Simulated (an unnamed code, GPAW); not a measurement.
# 1T-CaClBr monolayer in an electric field, part 2 of 3

How does 1T-CaClBr monolayer screen a perpendicular field?

GPAW 26.7.0 and the unnamed code; unnamed-code plane waves; layer without images along its normal, relaxation of atoms and in-plane cell (the session's first sound run).

So far. Step 2 (Relaxation): The relaxation lowered the energy of the cell by 0.0673 eV.

### Step 3. Plane waves, PBE

The work function is the vacuum plateau of the electrostatic potential less the Fermi level; a dipole layer lets the two faces have plateaus of their own.

This step: GPAW, PAW setups; slab in vacuum (GPAW 26.7.0).

The cell differs from the one that the last finished run ended in (c 30.070 → 18.961 Å).

File run.py:

```python
import json
import numpy as np
from ase import Atoms
from gpaw import GPAW, PW

slab = Atoms(
    ['Br', 'Ca', 'Cl'],
    positions=[
        [2.10297, 1.21415, 8.00000],
        [-0.00000, 0.00000, 9.60620],
        [0.00000, 2.42830, 10.96123]],
    cell=[[4.20593, 0.0, 0.0], [-2.10297, 3.64244, 0.0], [0.0, 0.0, 18.9612]],
    pbc=[True, True, False])

slab.calc = GPAW(mode=PW(400), xc='PBE', kpts={'size': (9, 9, 1), 'gamma': True},
                 occupations={'name': 'fermi-dirac', 'width': 0.05}, nbands='160%',
                 convergence={'density': 1e-05}, maxiter=200,
                 poissonsolver={'dipolelayer': 'xy'},
                 symmetry={'tolerance': 1e-3}, txt='slab.txt')
result = {}
energy = slab.get_potential_energy()
fermi = slab.calc.get_fermi_level()
v = slab.calc.get_electrostatic_potential().mean((0, 1)) - fermi
n = slab.calc.get_pseudo_density().mean((0, 1))
L = slab.cell[2, 2]
z = np.arange(len(v)) * L / len(v)
low, high = slab.positions[:, 2].min(), slab.positions[:, 2].max()
below, above = np.interp([low - 5.8, high + 5.8], z, v)
slopes = [np.interp(x, z, np.gradient(v, z)) for x in (low - 5.8, high + 5.8)]
eps = np.array([[slab.calc.get_eigenvalues(k, s) for k in range(len(slab.calc.get_ibz_k_points()))]
                for s in range(slab.calc.get_number_of_spins())]) - fermi
top, bottom = eps[eps < 0].max(), eps[eps > 0].min()
dipole = slab.get_dipole_moment()[2]
print(f'energy {energy:.4f} eV, Fermi level {fermi:.4f} eV, dipole {dipole:.5f} e A')
print(f'potential 5.8 A off the faces, from the Fermi level: lower {below:.4f} eV, upper {above:.4f} eV')
print(f'slope of the potential there: lower {slopes[0]:.5f}, upper {slopes[1]:.5f} eV/A')
print(f'nearest levels on the mesh: {top:.4f} and {bottom:.4f} eV')
print('magnetic moment', round(slab.get_magnetic_moment(), 3))
result.update(energy=energy, fermi=fermi, dipole=dipole, below=below, above=above, slopes=slopes, edges=[top, bottom],
              z=z.tolist(), v=v.tolist(), n=n.tolist(), positions=slab.positions.tolist(),
              forces=slab.get_forces(apply_constraint=False).tolist(), moments=slab.get_magnetic_moments().tolist())
json.dump(result, open('result.json', 'w'))
```

On the command line:

```bash
$ OMP_NUM_THREADS=1 OPENBLAS_NUM_THREADS=1 python run.py
```

Output:

```text
energy -12.0902 eV, Fermi level -2.4514 eV, dipole 0.02429 e A
potential 5.8 A off the faces, from the Fermi level: lower 5.1529 eV, upper 4.8664 eV
slope of the potential there: lower 0.00000, upper 0.00002 eV/A
nearest levels on the mesh: -2.6503 and 2.5701 eV
magnetic moment 0.0
```

This step gave:

- dipole along the normal: 0.02429 e·Å
- levels nearest the Fermi level on the mesh: -2.650, 2.570 eV from the Fermi level
- upper work function: 4.866 eV
- lower work function: 5.153 eV
- upper ionisation energy: 7.517 eV

Table of electrostatic potential energy of an electron (without an applied field's), less the Fermi level, planar mean by z:

```
z (Å)  electrostatic potential energy of an electron (without an applied field's), less the Fermi level, planar mean (eV)
    0                                                                                                                5.01
    1                                                                                                                5.15
    2                                                                                                                5.15
    3                                                                                                                5.15
    4                                                                                                                5.15
    5                                                                                                                5.15
    6                                                                                                                5.09
    7                                                                                                                3.56
    8                                                                                                               -9.61
    9                                                                                                               -3.26
   10                                                                                                               -5.94
   11                                                                                                               -9.95
   12                                                                                                                3.87
   13                                                                                                                4.83
   14                                                                                                                4.86
   15                                                                                                                4.87
   16                                                                                                                4.87
   17                                                                                                                4.87
   18                                                                                                                4.87
```

Pseudo valence density, planar mean against z:

z (Å), pseudo valence density, planar mean (e/Å³) and a bar from the least value:
```
     0.00      0.000 
     0.42      0.000 
     1.05      0.000 
     1.47      0.000 
     2.11      0.000 
     2.53      0.000 
     2.95      0.000 
     3.58      0.000 
     4.00      0.000 
     4.63      0.000 
     5.06      0.000 
     5.48      0.001 
     6.11      0.005 
     6.53      0.020 #
     7.16      0.133 ######
     7.58      0.262 #############
     8.01      0.257 ############
     8.64      0.260 #############
     9.06      0.289 ##############
     9.69      0.624 ##############################
    10.11      0.351 #################
    10.74      0.337 ################
    11.17      0.313 ###############
    11.59      0.198 ##########
    12.22      0.029 #
    12.64      0.007 
    13.27      0.001 
    13.69      0.000 
    14.12      0.000 
    14.75      0.000 
    15.17      0.000 
    15.80      0.000 
    16.22      0.000 
    16.64      0.000 
    17.28      0.000 
    17.70      0.000 
    18.33      0.000 
    18.75      0.000
```

The layer is gapped, so the Fermi level lies somewhere inside the gap, set by smearing and numerics, and these work functions are no property of the material; the band edges below the vacuum level are. The potential is flat to 1.6e-5 eV/Å where it is read, so the vacuum is wide enough. The geometry is the other program's minimum; here the largest force on a free atom is 0.022 eV/Å.

### Step 4. In a field

A uniform field along the normal polarises the slab; the atoms stay fixed, so this is the electronic response alone.

Edit run.py of step 3 so:

```diff
@@ -4,2 +4,3 @@
 from gpaw import GPAW, PW
+from gpaw.external import ConstantElectricField
 
@@ -18,2 +19,3 @@
                  poissonsolver={'dipolelayer': 'xy'},
+                 external=ConstantElectricField(-0.2, [0, 0, 1]),
                  symmetry={'tolerance': 1e-3}, txt='slab.txt')
```

Output:

```text
energy -12.0920 eV, Fermi level -2.7705 eV, dipole -0.04173 e A
potential 5.8 A off the faces, from the Fermi level: lower 5.0781 eV, upper 5.5709 eV
slope of the potential there: lower 0.00002, upper 0.00003 eV/A
nearest levels on the mesh: -2.2608 and 2.8958 eV
magnetic moment 0.0
```

This step gave:

```yaml
dipole_along_the_normal: -0.04173 e·Å
levels_nearest_the_fermi_level_on_the_mesh: -2.261, 2.896 eV from the Fermi level
potential_below_the_slab_the_applied_field_s_own_ramp_left_out: 5.078 eV from the Fermi level
potential_above_the_slab_the_applied_field_s_own_ramp_left_out: 5.571 eV from the Fermi level
```

The electrostatic potential energy of an electron (without an applied field's), less the Fermi level, planar mean by z:

```
z (Å)  electrostatic potential energy of an electron (without an applied field's), less the Fermi level, planar mean (eV)
    0                                                                                                                5.32
    1                                                                                                                5.08
    2                                                                                                                5.08
    3                                                                                                                5.08
    4                                                                                                                5.08
    5                                                                                                                5.08
    6                                                                                                                5.02
    7                                                                                                                3.54
    8                                                                                                               -9.50
    9                                                                                                               -2.99
   10                                                                                                               -5.53
   11                                                                                                               -9.39
   12                                                                                                                4.54
   13                                                                                                                5.53
   14                                                                                                                5.57
   15                                                                                                                5.57
   16                                                                                                                5.57
   17                                                                                                                5.57
   18                                                                                                                5.57
```

Force by atom:

```
atom  x (eV/Å)  y (eV/Å)  z (eV/Å)   size
 Br1     0.000     0.000     0.037  0.037
 Ca2     0.000     0.000    -0.125  0.125
 Cl3     0.000     0.000     0.088  0.088
```

The dipole is now -0.0417 e Å, against 0.024 in the run without a field.

### Step 5. In a field

Edit run.py of step 4 so:

```diff
@@ -19,3 +19,3 @@
                  poissonsolver={'dipolelayer': 'xy'},
-                 external=ConstantElectricField(-0.2, [0, 0, 1]),
+                 external=ConstantElectricField(-0.1, [0, 0, 1]),
                  symmetry={'tolerance': 1e-3}, txt='slab.txt')
```

Output:

```text
energy -12.0895 eV, Fermi level -2.7972 eV, dipole -0.00874 e A
potential 5.8 A off the faces, from the Fermi level: lower 5.3017 eV, upper 5.4048 eV
slope of the potential there: lower 0.00001, upper 0.00002 eV/A
nearest levels on the mesh: -2.2691 and 2.9198 eV
magnetic moment 0.0
```

This step gave:

```
dipole along the normal                                         : -0.008742 e·Å
levels nearest the Fermi level on the mesh                      : -2.269, 2.920 eV from the Fermi level
potential below the slab, the applied field's own ramp left out : 5.302 eV from the Fermi level
potential above the slab, the applied field's own ramp left out : 5.405 eV from the Fermi level
```

Electrostatic potential energy of an electron (without an applied field's), less the Fermi level, planar mean against z:

```
z (Å)  electrostatic potential energy of an electron (without an applied field's), less the Fermi level, planar mean (eV)
  0.0                                                                                                                5.35
  0.5                                                                                                                5.30
  1.0                                                                                                                5.30
  1.5                                                                                                                5.30
  2.0                                                                                                                5.30
  2.5                                                                                                                5.30
  3.0                                                                                                                5.30
  3.5                                                                                                                5.30
  4.0                                                                                                                5.30
  4.5                                                                                                                5.30
  5.0                                                                                                                5.30
  5.5                                                                                                                5.29
  6.0                                                                                                                5.24
  6.5                                                                                                                4.99
  7.0                                                                                                                3.74
  7.5                                                                                                               -1.63
  8.0                                                                                                               -9.37
  8.5                                                                                                               -4.00
  9.0                                                                                                               -2.94
  9.5                                                                                                               -8.62
 10.0                                                                                                               -5.55
 10.5                                                                                                               -4.40
 11.0                                                                                                               -9.48
 11.5                                                                                                               0.279
 12.0                                                                                                                4.39
 12.5                                                                                                                5.21
 13.0                                                                                                                5.37
 13.5                                                                                                                5.40
 14.0                                                                                                                5.40
 14.5                                                                                                                5.40
 15.0                                                                                                                5.40
 15.5                                                                                                                5.40
 16.0                                                                                                                5.40
 16.5                                                                                                                5.40
 17.0                                                                                                                5.40
 17.5                                                                                                                5.40
 18.0                                                                                                                5.40
 18.5                                                                                                                5.40
```

Force by atom:

```
atom  x (eV/Å)  y (eV/Å)  z (eV/Å)    size
 Br1    0.0000    0.0000    0.0109  0.0109
 Ca2    0.0000    0.0000   -0.0652  0.0652
 Cl3    0.0000    0.0000    0.0550  0.0550
```

The dipole is now -0.00874 e Å, against 0.024 in the run without a field.

### Step 6. In a field

Edit run.py of step 5 so:

```diff
@@ -19,3 +19,3 @@
                  poissonsolver={'dipolelayer': 'xy'},
-                 external=ConstantElectricField(-0.1, [0, 0, 1]),
+                 external=ConstantElectricField(-0.05, [0, 0, 1]),
                  symmetry={'tolerance': 1e-3}, txt='slab.txt')
```

Output:

```text
energy -12.0894 eV, Fermi level -2.8160 eV, dipole 0.00775 e A
potential 5.8 A off the faces, from the Fermi level: lower 5.4189 eV, upper 5.3272 eV
slope of the potential there: lower 0.00001, upper 0.00002 eV/A
nearest levels on the mesh: -2.2680 and 2.9368 eV
magnetic moment 0.0
```

### Step 7. Field on

Edit run.py of step 6 so:

```diff
@@ -19,3 +19,3 @@
                  poissonsolver={'dipolelayer': 'xy'},
-                 external=ConstantElectricField(-0.05, [0, 0, 1]),
+                 external=ConstantElectricField(0.05, [0, 0, 1]),
                  symmetry={'tolerance': 1e-3}, txt='slab.txt')
```

Output:

```text
energy -12.0919 eV, Fermi level -2.8646 eV, dipole 0.04073 e A
potential 5.8 A off the faces, from the Fermi level: lower 5.6648 eV, upper 5.1834 eV
slope of the potential there: lower -0.00000, upper 0.00001 eV/A
nearest levels on the mesh: -2.2547 and 2.9811 eV
magnetic moment 0.0
```

(Part 2 of 3 ends here.)

[Logs are printed without paths, hosts, clocks, repeated set-up lines and the standing remarks that a program may print on its own settings, such as how far it seeks lower states.]

[Hosts, paths, dates, database ids (printed as entryN), source tags and the programs' standing remarks are cut or masked in the printed files.]
